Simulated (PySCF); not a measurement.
Gas-phase reaction: ZrCl2(OH)2 + 3 O + ZrCl4.H2O ⇌ 2 ZrCl3OH + 2 HO2

Computed with PySCF (xtb for GFN2) and rigid-rotor harmonic-oscillator thermochemistry at 1 bar. † marks an energy on the PBE0/def2-TZVP geometry and frequencies; other levels use their own. Open shells (unrestricted): O (multiplicity 3, electronic degeneracy 9), HO2 (multiplicity 2); the rest are closed-shell singlets. GFN2 has no spin-polarisation term. Spin-orbit splitting is ignored; it lowers the true energy and changes the entropy of O. Zr: scalar-relativistic def2 core potential, no spin-orbit coupling. Adducts (ZrCl4.H2O) have no counterpoise correction, and HF, PBE, BLYP, B3LYP and PBE0 lack dispersion. ZrCl2(OH)2, ZrCl4.H2O, ZrCl3OH: computed as isolated molecules; such fragments, hydroxides, amides, oligomers or adducts are transient or little studied in the gas. The harmonic model lacks anharmonicity and excited electronic states, which grow with temperature; levels with a mode under 35 cm⁻¹ are left out. Soft modes under 120 cm⁻¹ make the harmonic entropy rough for ZrCl2(OH)2, ZrCl4.H2O, ZrCl3OH.

ΔH° and ΔS° at 298 K: GFN2-xTB -1293 kJ, -113 J/K; HF/def2-TZVP† 98 kJ, -95 J/K; M06-2X/def2-TZVP† -426 kJ, -95 J/K; PBE/def2-SVP -604 kJ, -92 J/K; PBE/def2-TZVP† -602 kJ, -95 J/K.

### Question
With the heat capacities included, give log10 K (1 bar) at 600, 800, 1000, 1400, 2000 K from GFN2-xTB, HF/def2-TZVP†, M06-2X/def2-TZVP†, PBE/def2-SVP, PBE/def2-TZVP†.

### Answer
```csv
T (K),GFN2-xTB,HF/def2-TZVP†,M06-2X/def2-TZVP†,PBE/def2-SVP,PBE/def2-TZVP†
600,106.3,-13.9,31.7,47.4,47.0
800,77.8,-12.0,22.2,34.0,33.6
1000,60.7,-11.0,16.4,25.9,25.5
1400,41.0,-9.9,9.6,16.5,16.2
2000,26.1,-9.3,4.4,9.3,9.0
```
